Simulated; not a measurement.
Functionals side by side, with their cost (level): Li₂O (P1, 3 atoms in the cell)

```yaml
crystal:
  lattice:
    - [0.00000, 2.32686, 2.32686]
    - [2.32686, 0.00000, 2.32686]
    - [2.32686, 2.32686, 0.00000]
  atoms:
    - { symbol: Li, position: [0.75771, 0.75732, 0.74085] }
    - { symbol: Li, position: [0.25494, 0.21726, 0.24835] }
    - { symbol: O, position: [0.98735, 0.02543, 0.01080] }
```

Program: an electronic-structure code, default PAW files made with PBE; each row names its functional.

Base settings: basis.ecutwfc = 420 eV; kpoints.mp_grid.grid = 6 6 6; hamiltonian.xc = hse06; hamiltonian.pseudopotentials = {kind: paw} (the program's default PAW files); scf.occupations.method = fermi_dirac; scf.occupations.width = 0.01 eV.

Differences are taken from HSE06, a reference of convenience: it is no measurement, and no ranking of the functionals follows.

Core times come from one kind of shared machine and are given to one figure; runs under 30 s give none.

The starting cell comes from a database of computed structures (which also holds hypothetical and non-ambient phases and stackings), without a prior relaxation at this level. Its atoms were displaced at random from the sites of space group no. 225. In the base run, with a pressure of about -3 GPa the cell is away from its equilibrium volume at this level. The program's pressure includes its estimate of the finite-basis (Pulay) stress.

```
level   gap on the mesh less reference (eV)  pressure less reference (GPa)  core time / reference (rough)
------  -----------------------------------  -----------------------------  -----------------------------
PBEsol                               -1.720                           0.82                              –
PBE0                                  0.728                           0.05                            0.8
HSE06                                 0.000                           0.00                              1
```

Keys are those of the program.
